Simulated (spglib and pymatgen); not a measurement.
Simulated powder pattern, Co Kα, λ = 1.79026 Å (kinematic, ideal powder, no thermal factors, no anomalous dispersion; the 14 strongest lines at most, above 1 %, up to 2θ = 90°):

```tsv
2θ (°)	I/Imax (%)
14.34	7.9
41.35	27
43.99	79
48.12	100
51.25	8.5
54.24	5.5
57.12	11
67.23	16
70.42	6.8
75.41	17
77.25	8.2
77.86	6.4
82.69	6.6
89.85	11
```

Task: Pick the candidate that matches the pattern.
(A) SbAsPd5, Fd-3m, origin choice 1 (No. 227), a = b = c = 12.4193 Å, α = β = γ = 90.00°
(B) Pr3Sb5Pd6, Pmmn, origin choice 1 (No. 59), a = 4.4643 Å, b = 13.5053 Å, c = 10.2540 Å, α = β = γ = 90.00°
(C) SmAs2Pd3, C2/m (No. 12), a = 16.6434 Å, b = 4.0875 Å, c = 10.0339 Å, α = γ = 90.00°, β = 107.75°
(D) Ce2(SbPd3)3, Cmcm (No. 63), a = 13.9439 Å, b = 8.0976 Å, c = 9.4129 Å, α = β = γ = 90.00°

Result: A, SbAsPd5, Fd-3m, origin choice 1 (No. 227), a = b = c = 12.4193 Å, α = β = γ = 90.00°

Other candidates: Pr3Sb5Pd6, DFT-relaxed, Materials Project mp-542566; Ce2(SbPd3)3, DFT-relaxed, Materials Project mp-18287; SmAs2Pd3, DFT-relaxed, Materials Project mp-1208854.

The structure is the DFT-relaxed one (GGA, GGA+U or r2SCAN) of Materials Project entry mp-541021. (spglib and pymatgen; tolerance 0.01 Å.)
